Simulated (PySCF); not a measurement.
Se(Me)(NH2) (CH5NSe), SMILES [Se](N)C.

Geometry: PBE-D3(BJ)/def2-SVP. One conformer was computed; it need not be the lowest.

All values below come from HF/def2-TZVPD (PySCF).

Symmetry labels are those of the subgroup Cs that the program uses (full group Cs).

Computed valence orbital energies around the gap with their symmetry:
```tsv
orbital	symmetry	energy (eV)
HOMO−7	A'	-22.18
HOMO−6	A"	-17.87
HOMO−5	A'	-15.88
HOMO−4	A"	-15.74
HOMO−3	A'	-15.02
HOMO−2	A'	-12.34
HOMO−1	A'	-10.96
HOMO	A"	-8.96
LUMO	A'	1.44
LUMO+1	A'	1.71
LUMO+2	A"	1.93
LUMO+3	A'	2.01
```
